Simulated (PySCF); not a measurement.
Gas-phase reaction: GeF4 + 3 HF → GeH3F + 6 F

Energies from PySCF, thermal terms from the rigid-rotor harmonic-oscillator model, ideal gas at 1 bar. † marks an energy on the PBE0/def2-TZVP geometry and frequencies; other levels use their own. MP2 and CCSD(T) freeze the core. 6-31G* has spherical d functions here. Open shells (unrestricted): F (multiplicity 2, electronic degeneracy 6); the rest are closed-shell singlets. Spin-orbit splitting is ignored; it lowers the true energy and changes the entropy of F. Ge: all electrons, no relativistic terms. MP2 isn't extrapolated to the basis-set limit; its ΔH°(298 K) is 2205.5 kJ in def2-SVP and 2377.9 kJ in def2-TZVPP. CCSD(T) isn't extrapolated to the basis-set limit; its ΔH°(298 K) is 2042.3 kJ in def2-SVP and 2200.2 kJ in def2-TZVPP. The harmonic model lacks anharmonicity and excited electronic states, which grow with temperature; levels with a mode under 35 cm⁻¹ are left out.

ΔH° and ΔS° at 298 K: BLYP/def2-TZVP† 2225 kJ, 391 J/K; CCSD(T)/def2-SVP† 2042 kJ, 391 J/K; CCSD(T)/def2-TZVPP† 2200 kJ, 391 J/K; HF/6-31G* 1321 kJ, 394 J/K; HF/def2-TZVP† 1453 kJ, 391 J/K; MP2/def2-SVP† 2206 kJ, 391 J/K.

Q: With the heat capacities included, give log10 K (1 bar) at 600, 1000, 1200, 1600, 2000 K from BLYP/def2-TZVP†, CCSD(T)/def2-SVP†, CCSD(T)/def2-TZVPP†, HF/6-31G*, HF/def2-TZVP†, MP2/def2-SVP†.

A: 
```csv
T (K),BLYP/def2-TZVP†,CCSD(T)/def2-SVP†,CCSD(T)/def2-TZVPP†,HF/6-31G*,HF/def2-TZVP†,MP2/def2-SVP†
600,-173.2,-157.3,-171.0,-94.3,-106.0,-171.5
1000,-95.5,-86.0,-94.2,-48.1,-55.2,-94.5
1200,-76.0,-68.1,-75.0,-36.5,-42.4,-75.2
1600,-51.6,-45.7,-50.8,-22.0,-26.4,-51.0
2000,-36.9,-32.2,-36.3,-13.2,-16.8,-36.4
```
